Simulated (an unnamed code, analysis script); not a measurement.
# Calculated records

## Energy of spin spirals in a linear Ni chain, spacing 2.738 Å

The cell holds 1 atom: 1 Ni. Its edges and angles: a = 12.000 Å, b = 12.000 Å, c = 2.738 Å, α = 90.0°, β = 90.0°, γ = 90.0°. An idealised lattice of chosen spacing, in vacuum. Vacuum lies along a and b. The structure's axis is c.

```
method                   : LDA, PAW set soft_1 (files made for PBE); spin spirals by the generalised Bloch theorem, no spin–orbit coupling (and 2 further levels or steps)
program                  : the unnamed code and analysis script 1
settings of one run      : cutoff 420 eV, 1×1×40 k-mesh, Fermi-Dirac occupations, smearing width 0.1 eV, cone angle 90 °, wavevectors 11, starting moments 1.17 μB
notes                    : The fit misses by 0.16 % of the energy range, so the shells describe the path well, though few points can’t fix distant couplings. In a sheet or chain isotropic couplings alone give no order above 0 K (Mermin and Wagner), so the mean-field number is only an energy scale. The cell was taken as built, with atoms unrelaxed. In doubt: the program’s search for lower states was switched off, so a lower magnetic state than those reached may exist.
lowest point of the path : q = 0
highest point            : 88.3 meV a magnetic atom
J of the nearest shell   : 22.4 meV
mean-field temperature   : 356 K
```

No spiral that was run lies below the ferromagnetic state at q = 0, and winding the moments costs up to 88.3 meV a magnetic atom. The moments change by at most 11 % from their size at q = 0, a modest change.

Wall times in the study that this comes from, which may hold more runs than are used here (unnamed code, Ni, 1 atom, cutoff 420 eV), on shared hosts:

| run | level | k-mesh | hardware | runs | wall time |
| --- | --- | --- | --- | --- | --- |
| SCF | LDA, spin-polarised | 1×1×8 | 4 threads of Arm Neoverse V2 | 1 | 2.4 s |
| SCF, from a saved state | LDA, spin-polarised | 1×1×39 | 4 threads of Arm Neoverse V2 | 1 | 2.5 s |
| SCF, from a saved state | LDA, spin spiral | 1×1×40 | 2 threads of Arm Neoverse V2 | 11 | 16 to 42 s each |

Each time is that of one step. Some steps read the files of earlier runs, which need not all be listed here.

[Logs and program files are shortened in this print: banners, set-up blocks, solver, clock and traceback lines can be left out without a mark of their own.]

[Logs are printed without paths, hosts, clocks, repeated set-up lines and the standing remarks that a program may print on its own settings, such as how far it seeks lower states.]

[Hosts, paths, dates, database ids (printed as entryN), source tags and the programs' standing remarks are cut or masked in the printed files.]
